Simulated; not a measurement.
**Worked example: self-consistent single point of ZnSnP2 (I-42d, 8 atoms in the cell) in the unnamed code**

Level of theory: PBEsol, PAW files made with PBE (plane waves; the unnamed code).

The input file:

Input for the unnamed code:
```yaml
crystal:
  lattice:
    - [-2.831092, 2.831092, 5.676892]
    - [2.831092, -2.831092, 5.676892]
    - [2.831092, 2.831092, -5.676892]
  atoms:
    - { symbol: Zn, position_ang: [0.000000, 2.831092, 2.838446] }
    - { symbol: Zn, position_ang: [0.000000, 0.000000, 0.000000] }
    - { symbol: Sn, position_ang: [2.831092, 0.000000, 2.838446] }
    - { symbol: Sn, position_ang: [0.000000, 0.000000, 5.676892] }
    - { symbol: P, position_ang: [1.294489, 1.415546, 1.419223] }
    - { symbol: P, position_ang: [-1.415546, 1.536603, 4.257669] }
    - { symbol: P, position_ang: [1.536603, 1.415546, 7.096115] }
    - { symbol: P, position_ang: [4.246638, 1.294489, -1.419223] }
basis:
  ecutwfc: 30.9 Ry
kpoints:
  mp_grid: { grid: [7, 7, 7] }
hamiltonian:
  xc: pbesol
  pseudopotentials: { paw: { folder: ./paw }, kind: paw }
scf:
  occupations: { method: fermi_dirac, width: 0.0037 Ry }
output:
  forces: true
  eigenvalues: true
  stress: true
```

Output, abridged:

```
WARN dft: RAYON_NUM_THREADS=1 ignored (pool sized by the plan → 1); use --threads N
Pseudopotentials: kind: paw
Pseudopotential: Zn, paw, valence charge 12
Pseudopotential: Sn, paw, valence charge 14
Pseudopotential: P, paw, valence charge 5
Crystal: 8 atoms, lattice volume = 182.003 Å³
Basis set: ecut = 420.4159175005146 eV, 3571 PW (Γ), exchange–correlation on 96×96×96 points (8 copies of the dense FFT grid, shifted against one another)
Bands: 44, of which v1, the nominal top of the filled ones, is band 36 counted from 1 (35 counted from 0)
Symmetry: 8 space group operations
Space group: I-42d (ITA 122), of the structure as read, at distance tolerance 5.7e-5 Å
k-points: 40 of 343 (time reversal used)
PAW frozen core: Zn, regenerated for the run's functional, and the local potential with it
PAW frozen core: Sn, regenerated for the run's functional, and the local potential with it
PAW frozen core: P, regenerated for the run's functional, and the local potential with it
Initial density: superposition of atomic densities (chi_scale 0.1, normalization cell, long waves kept (reshape's long-wave potential 0.02 eV rms))
Initial wavefunctions: pseudopotential atomic-orbital guess
Eigensolver: davidson
Functional: x = pbesol(κ = 0.804, μ = 0.12345679012345678), c = pbesol(β = 0.046)
SCF iter   1: F=—  HF=-21424.061025 eV  |F-HF|=—  |Δ(HF+E_count)|=         —  Δρ=3.51e-2  dr2=3.34e0  ethr=3.10e-3  ⟨swp⟩=8.7  Hψ=8894  notcnv=0  defer=2
all-band conjugate gradients solve this SCF's bands
preconditioner: auto → Resta (q_TF=auto, 2.338 Å⁻¹)
SCF iter   2: F=—  HF=-21423.248773 eV  |F-HF|=—  |Δ(HF+E_count)|=   8.12e-1  Δρ=1.84e-2  dr2=6.82e-1  ethr=3.10e-3  ⟨swp⟩=3.6  Hψ=3154  notcnv=0  defer=105
SCF iter   3: F=—  HF=-21423.099461 eV  |F-HF|=—  |Δ(HF+E_count)|=   1.49e-1  Δρ=4.15e-3  dr2=3.35e-2  ethr=9.47e-4  ⟨swp⟩=2.6  Hψ=2296  notcnv=0  defer=105
SCF iter   4: F=—  HF=-21423.105130 eV  |F-HF|=—  |Δ(HF+E_count)|=   5.67e-3  Δρ=3.23e-3  dr2=1.05e-2  ethr=4.65e-5  ⟨swp⟩=2.1  Hψ=2908  notcnv=0  defer=104
SCF iter   5: F=—  HF=-21423.102007 eV  |F-HF|=—  |Δ(HF+E_count)|=   3.12e-3  Δρ=8.28e-4  dr2=1.20e-3  ethr=1.46e-5  ⟨swp⟩=2.9  Hψ=3195  notcnv=0  defer=80
SCF iter   6: F=—  HF=-21423.102539 eV  |F-HF|=—  |Δ(HF+E_count)|=   5.32e-4  Δρ=2.30e-4  dr2=1.18e-4  ethr=1.67e-6  ⟨swp⟩=2.0  Hψ=2541  notcnv=0  defer=80
SCF iter   7: F=—  HF=-21423.102635 eV  |F-HF|=—  |Δ(HF+E_count)|=   9.62e-5  Δρ=5.11e-5  dr2=4.70e-6  ethr=1.63e-7  ⟨swp⟩=2.0  Hψ=2719  notcnv=0  defer=80
SCF iter   8: F=—  HF=-21423.102629 eV  |F-HF|=—  |Δ(HF+E_count)|=   6.51e-6  Δρ=1.78e-5  dr2=2.90e-7  ethr=6.53e-9  ⟨swp⟩=2.0  Hψ=2742  notcnv=0  defer=80
SCF iter   9: F=-21423.102629 eV  HF=-21423.102629 eV  |F-HF|=3.13e-10  |Δ(HF+E_count)|=   1.55e-7  Δρ=2.45e-6  dr2=1.11e-8  ethr=1.39e-10  ⟨swp⟩=14.1  Hψ=9124  notcnv=0
SCF 1 converged in 9 iterations: F = -21423.102629 eV  dr2 = 1.11e-8
SCF converged after 9 iterations
Free energy (F): -21423.102629 eV
Harris-Foulkes:  -21423.102629 eV  (|F-HF|=3.13e-10)
Internal energy: -21423.102620 eV  (E = F + TS)
E sigma→0 (E₀):  -21423.102624 eV
Entropy (-TS):   -0.000009 eV (-0.001 meV/atom)
Fermi energy:    7.500280 eV
--- Per-component energies (eV) ---
  E_band       = -215.501493
  E_kinetic    = 903.823826
  E_local      = -7135.971328  (includes V_loc(G=0)·N_el)
  E_nonlocal   = 2061.468538
  E_hartree    = 2988.316699
  E_xc         = -691.829243
  E_vxc        = -505.713708  (∫ρ·V_xc dr)
  E_paw        = -14484.035526  (= ΣΔE_a)
  E_vpaw       = -1515.746766  (= ΣTr[D̂ρ^β])
  E_aug_tail   = 0.000094  (compensation charges beyond the density's cutoff)
  E_ewald      = -5067.224456
  E_core_change = 2.348775  (= ΣΔE_core)
  E_smearing   = -0.000009  (= −TS)
  E_closure    = 0.000000  (closes the sum)
  Σ components = -21423.102629   (vs F -21423.102629, Δ=0.00e0)
--- Forces (eV/Å), atoms counted from 1 ---
  atom   1  Zn     0.00000000     0.00000000    -0.00000000
  atom   2  Zn     0.00000000    -0.00000000    -0.00000000
  atom   3  Sn    -0.00000000     0.00000000     0.00000000
  atom   4  Sn     0.00000000     0.00000000     0.00000000
  atom   5  P     -0.12781355     0.00000000     0.00000000
  atom   6  P      0.00000000     0.12781355     0.00000000
  atom   7  P      0.12781355    -0.00000000     0.00000000
  atom   8  P      0.00000000    -0.12781355     0.00000000
  max |Σ_I F_I| component: 3.82e-17 eV/Å
--- Stress (GPa, compression-positive) ---
       -1.315592      -0.000000       0.000000
        0.000000      -1.315592      -0.000000
       -0.000000      -0.000000      -1.380500
  P = ⅓ Tr σ = -1.3372 GPa (-13.372 kbar)
  The stress holds the Pulay correction. Without it, at fixed plane waves, as pw.x and ABINIT print it: P = -1.3623 GPa
--- Band table (eV; the first three rows and the last of 40) ---
  k-point 0: bands = ["-14.4109", "-14.4100", "-14.4100", "-14.3917", "-14.3799", "-14.3799", "-14.3477", "-14.3427", "-14.3384", "-14.3332", "-5.1968", "-2.8129", "-2.7875", "-2.7875", "-0.7734", "0.2715", "0.2725", "0.2725", "0.3650", "0.3829", [...]
  k-point 1: bands = ["-14.4120", "-14.4095", "-14.4072", "-14.3925", "-14.3814", "-14.3810", "-14.3466", "-14.3421", "-14.3384", "-14.3335", "-5.0582", "-2.9833", "-2.9325", "-2.8064", "-0.6219", "0.1473", "0.2726", "0.2738", "0.3935", "0.4145", [...]
  k-point 2: bands = ["-14.4118", "-14.4087", "-14.4027", "-14.3941", "-14.3850", "-14.3842", "-14.3441", "-14.3404", "-14.3388", "-14.3344", "-4.6687", "-3.3527", "-3.1994", "-2.8771", "-0.3355", "0.0226", "0.2712", "0.2775", "0.4005", "0.4182", [...]
  k-point 39: bands = ["-14.4161", "-14.4150", "-14.4011", "-14.4011", "-14.3754", "-14.3736", "-14.3484", "-14.3479", "-14.3326", "-14.3324", "-4.2916", "-4.2752", "-3.0000", "-2.8139", "-0.1437", "-0.1436", "0.2942", "0.3056", "0.3115", "0.3516", [...]
```

The run converged in 9 iterations.

The starting cell comes from a database of computed structures (which also holds hypothetical and non-ambient phases and stackings), without a prior relaxation at this level. Its lattice was rescaled by a random factor within 2.5 % of one. The unnamed code's pressure includes its estimate of the finite-basis (Pulay) stress.
